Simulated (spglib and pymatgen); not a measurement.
Space group P2₁/m (No. 11); a = 7.564 Å, b = 7.288 Å, c = 9.494 Å, α = γ = 90.00°, β = 108.46°

```tsv
atom	site	symmetry	x	y	z
Ba	2e	m	0.2379	0.7500	0.0597
Ba	2e	m	0.7863	0.2500	0.4488
Ge	2e	m	0.2113	0.2500	0.2970
Te	2e	m	0.4017	0.2500	0.1113
Te	2e	m	0.3791	0.2500	0.5823
Se	4f	1	0.0025	0.5048	0.2401
```

Question: Compute the powder pattern for Ag Kα radiation (λ = 0.560885 Å).

Answer: Simulated powder pattern, Ag Kα, λ = 0.560885 Å (kinematic, ideal powder, no thermal factors, no anomalous dispersion; the 30 strongest lines at most, above 1 %, up to 2θ = 30°):

```csv
2θ (°),d (Å),I/Imax (%),hkl
5.68,5.665,16,(011)
8.83,3.644,80,(020)
9.53,3.374,83,(-2 0 2)
9.56,3.364,83,(102)
9.90,3.249,57,(120)
10.00,3.219,52,(210)
10.51,3.062,100,(-2 1 2)
10.54,3.055,100,(112)
11.36,2.834,69,(-1 2 2)
11.36,2.833,70,(022)
12.60,2.556,67,(220)
13.57,2.373,80,(-1 0 4)
14.18,2.272,40,(310)
16.03,2.011,15,(230)
16.21,1.989,33,(-1 2 4)
16.36,1.971,32,(-2 3 2)
16.37,1.969,31,(132)
16.82,1.918,15,(-2 2 4)
17.69,1.824,37,(-4 1 2)
17.71,1.822,40,(040)
17.72,1.820,35,(312)
18.54,1.741,23,(-3 2 4)+(410)
18.58,1.738,23,(124)
18.94,1.704,18,(330)
19.65,1.644,16,(-4 1 4)
20.15,1.603,22,(-2 4 2)
20.16,1.602,22,(142)
21.72,1.489,20,(-4 3 2)
21.75,1.487,19,(332)
22.38,1.445,39,(-1 4 4)
```

Structure: Materials Project mp-570803, relaxed with DFT. By spglib and pymatgen, symprec 0.01 Å.
